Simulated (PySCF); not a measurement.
Gas-phase reaction: SnO2 + 3 F2 ⇌ SnF2 + 2 F2O

Energies from PySCF, thermal terms from the rigid-rotor harmonic-oscillator model, ideal gas at 1 bar. † marks an energy on the PBE0/def2-TZVP geometry and frequencies. MP2 and CCSD(T) freeze the core. All species are closed-shell singlets. Sn: scalar-relativistic def2 core potential, no spin-orbit coupling. SnO2: computed as isolated molecules; such fragments, hydroxides, amides, oligomers or adducts are transient or little studied in the gas. MP2 isn't extrapolated to the basis-set limit; its ΔH°(298 K) is -480.3 kJ in def2-SVP and -467.5 kJ in def2-TZVPP. CCSD(T) isn't extrapolated to the basis-set limit; its ΔH°(298 K) is -503.5 kJ in def2-SVP and -489.6 kJ in def2-TZVPP. The harmonic model lacks anharmonicity and excited electronic states, which grow with temperature; levels with a mode under 35 cm⁻¹ are left out. Warning, large T1 diagnostic: SnO2 (CCSD(T)/def2-SVP†, CCSD(T)/def2-TZVPP†).

ΔH° and ΔS° at 298 K: CCSD(T)/def2-SVP† -504 kJ, -88 J/K; CCSD(T)/def2-TZVPP† -490 kJ, -88 J/K; HF/def2-TZVP† -617 kJ, -88 J/K; MP2/def2-SVP† -480 kJ, -88 J/K.

Task: With the heat capacities included, give log10 K (1 bar) at 500, 800, 1200, 1400, 2000 K from CCSD(T)/def2-SVP†, CCSD(T)/def2-TZVPP†, HF/def2-TZVP†, MP2/def2-SVP†.

Result: 
```tsv
T (K)	CCSD(T)/def2-SVP†	CCSD(T)/def2-TZVPP†	HF/def2-TZVP†	MP2/def2-SVP†
500	48.0	46.5	59.9	45.6
800	28.2	27.3	35.6	26.7
1200	17.2	16.6	22.2	16.2
1400	14.1	13.6	18.3	13.2
2000	8.4	8.1	11.4	7.8
```
